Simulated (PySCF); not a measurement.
Te(Cl)(SeH) (ClHSeTe), SMILES Cl[Te][SeH]. The structure is a stationary point at PBE0-D3(BJ)/def2-SVP. The def2 effective core potentials stand for the cores of Te; spin–orbit coupling is left out. Other conformers were not sampled.

These are PySCF with PBE0-D3(BJ)/def2-SVP values and carry that method's errors.

Harmonic wavenumbers (cm⁻¹): 101, 256, 326, 356, 706, 2416. Rotational constants (GHz): 4.073, 1.215, 0.9436; symmetry number 1.

Question: Work out the zero-point energy and the ideal-gas rigid-rotor harmonic-oscillator thermochemistry at 298.15 K and 1 atm.

Answer: ZPE = ½ Σ hcν = ½ × 4162 cm⁻¹ = 5.95 kcal/mol. H − E(el) = 9.61 kcal/mol. Entropy in cal/(mol K): translation 42.36, rotation 28.62, vibration 7.83, total 78.82. G − E(el) = -13.89 kcal/mol. Cp = 15.66 cal/(mol K). Modes under 150 cm⁻¹ make the vibrational entropy uncertain.
